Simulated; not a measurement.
DFT, PBE, plane waves, the program's default PAW files: Al(111) slab of 6 layers, 1x1, O adatom, atoms displaced (Al6O), unrelaxed, 7 atoms. Basis and mesh were picked for this test and aren't claimed converged.

```
Property                                                   Value
------------------------------  --------------------------------
cell                            2.86, 2.86, 23.29 Å; 90, 90, 60°
distance to the nearest atom                      2.05 to 2.84 Å
task                                                single point
k mesh                                                   10×10×1
hamiltonian.xc                                               pbe
kind of files                                                paw
scf.occupations.method                               fermi_dirac
scf.occupations.width                                    0.05 eV
scf.initial_density.chi_scale                                0.1
output.forces                                               true
binding of workers (--pin)                                   off
k-point pools (--kpoint-pools)                                 1
memory maximum (--max-ram)                                  8GiB
accuracy                                        medium (default)
basis.precision                                   auto (default)
basis.xc_grid                                        2 (default)
scf.eigensolver.kind                              auto (default)
scf.convergence.dr2_threshold                    1e-07 (default)
scf.lower_state_search                           light (default)
k-points after symmetry                                       52
bands at the start                                            19
electrons                                                     24
plane waves at Γ                                            3245
cutoff (eV)                                                  420
FFT grid                                               20×20×160
symmetry operations                                            1
```

One run each.

All on 4 threads. Base settings, kept where nothing else is said: scf.mixing.algorithm = auto (default), scf.mixing.preconditioner = auto (default), scf.algorithm = auto (default) (scf.mixing.beta, scf.mixing.ndim, scf.mixing.q_tf not set). The settings tried:…
- scf.mixing.algorithm = broyden, scf.mixing.beta = 0.1
- scf.mixing.algorithm = anderson, scf.mixing.ndim = 4
- scf.mixing.algorithm = anderson
- scf.mixing.algorithm = anderson, scf.mixing.ndim = 1
- scf.mixing.algorithm = broyden, scf.mixing.preconditioner = none
- scf.algorithm = direct_min
- scf.mixing.algorithm = anderson, scf.mixing.ndim = 16
- scf.mixing.preconditioner = ldos
- scf.mixing.ndim = 16
- the base settings
- scf.mixing.algorithm = broyden
- scf.mixing.preconditioner = local_kerker
- scf.mixing.algorithm = broyden, scf.mixing.beta = 0.7
- scf.mixing.preconditioner = kerker_dos
- scf.mixing.algorithm = broyden, scf.mixing.preconditioner = kerker
- scf.mixing.preconditioner = kerker
- scf.mixing.ndim = 4
- scf.mixing.algorithm = broyden, scf.mixing.preconditioner = kerker, scf.mixing.q_tf = 0.5 1/Å
- scf.mixing.algorithm = broyden, scf.mixing.preconditioner = kerker, scf.mixing.q_tf = 1.5 1/Å
- scf.mixing.algorithm = broyden, scf.mixing.beta = 1
- scf.mixing.algorithm = broyden, scf.mixing.beta = 0.3
- scf.mixing.algorithm = msr1
- scf.mixing.preconditioner = none

Q: Which settings need the fewest SCF iterations (all cycles of the run, searches included), which the most, and do any fail to converge?

A: Fewest SCF iterations (all cycles of the run, searches included): scf.algorithm = direct_min (12). Most among those that reach the base run's result: scf.mixing.algorithm = anderson, scf.mixing.ndim = 16 (57); scf.mixing.algorithm = broyden, scf.mixing.preconditioner = none (52); scf.mixing.algorithm = anderson, scf.mixing.ndim = 1 (51). All converged.

| setting | SCF iterations (all cycles of the run, searches included) | applications of H to a band | end |
|---|---|---|---|
| scf.algorithm = direct_min | 12 | 284886 | converged |
| scf.mixing.ndim = 4 | 25 | 241997 | converged |
| the base settings | 27 | 216808 | converged |
| scf.mixing.algorithm = msr1 | 27 | 216808 | converged |
| scf.mixing.preconditioner = ldos | 27 | 216808 | converged |
| scf.mixing.algorithm = broyden, scf.mixing.beta = 0.3 | 28 | 150552 | converged |
| scf.mixing.preconditioner = kerker_dos | 30 | 132318 | converged |
| scf.mixing.algorithm = broyden, scf.mixing.preconditioner = kerker, scf.mixing.q_tf = 0.5 1/Å | 30 | 166350 | converged |
| scf.mixing.algorithm = broyden, scf.mixing.preconditioner = kerker, scf.mixing.q_tf = 1.5 1/Å | 30 | 117670 | converged |
| scf.mixing.algorithm = anderson | 31 | 345804 | converged |
| scf.mixing.algorithm = broyden, scf.mixing.preconditioner = kerker | 31 | 135043 | converged |
| scf.mixing.ndim = 16 | 31 | 231014 | converged |
| scf.mixing.preconditioner = kerker | 32 | 135607 | converged |
| scf.mixing.algorithm = broyden, scf.mixing.beta = 0.1 | 35 | 107989 | converged |
| scf.mixing.preconditioner = none | 37 | 253603 | converged |
| scf.mixing.preconditioner = local_kerker | 37 | 286234 | converged |
| scf.mixing.algorithm = broyden | 38 | 387283 | converged |
| scf.mixing.algorithm = broyden, scf.mixing.beta = 1 | 38 | 387283 | converged |
| scf.mixing.algorithm = broyden, scf.mixing.beta = 0.7 | 41 | 335517 | converged |
| scf.mixing.algorithm = anderson, scf.mixing.ndim = 4 | 49 | 2857896 | converged |
| scf.mixing.algorithm = anderson, scf.mixing.ndim = 1 | 51 | 4460740 | converged |
| scf.mixing.algorithm = broyden, scf.mixing.preconditioner = none | 52 | 480869 | converged |
| scf.mixing.algorithm = anderson, scf.mixing.ndim = 16 | 57 | 411243 | converged |

An iteration's cost differs between solvers, so these counts don't give the time.

Keys are those of the program.
